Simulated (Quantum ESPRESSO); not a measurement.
K₂LiBiCl₆: field gradients at the nuclei

```
CELL_PARAMETERS angstrom
      0.00000     5.27490     5.27490
      5.27490     0.00000     5.27490
      5.27490     5.27490     0.00000
ATOMIC_POSITIONS crystal
  K  0.75000 0.75000 0.75000
  K  0.25000 0.25000 0.25000
  Li 0.50000 0.50000 0.50000
  Bi 0.00000 0.00000 0.00000
  Cl 0.74348 0.25652 0.25652
  Cl 0.25652 0.74348 0.74348
  Cl 0.25652 0.74348 0.25652
  Cl 0.74348 0.25652 0.74348
  Cl 0.25652 0.25652 0.74348
  Cl 0.74348 0.74348 0.25652
```
The cell comes from the Materials Project (a computed structure). It is K2LiBiCl6 in Fm-3m; whether this form has been observed was not checked. Stability against distortions was not tested.

Computed: field gradients by PBE PAW (JTH datasets; density from pw.x of a modified build of Quantum ESPRESSO, gradients reconstructed from it by a script), 25 Ha, k-mesh 4×4×4 through Γ.

| site | site symmetry | Vzz (a.u.) | η_Q | ∣C_Q∣ (MHz) |
|---|---|---|---|---|
| K (atoms 1, 2) | -43m | 0 | – | 0 (³⁹K) |
| Li (atom 3) | m-3m | 0 | – | 0 (⁷Li) |
| Bi (atom 4) | m-3m | 0 | – | 0 (²⁰⁹Bi) |
| Cl (atoms 5, 6, 7, 8, 9, 10) | 4mm | 1.009 | 0.00 | 19.4 (³⁵Cl) |

Quadrupole moments taken as inputs (sizes, barn, from the tables of PySCF and pymatgen): ³⁹K 0.0585, ⁷Li 0.0401, ²⁰⁹Bi 0.516, ³⁵Cl 0.0817.

Convention: |Vzz| is the largest principal value, η_Q = (Vxx − Vyy)/Vzz, |C_Q| = |eQVzz/h|. Cores are frozen. Against all-electron runs on small test molecules, this scheme's |Vzz| missed by −3 to −9 % on Cl.
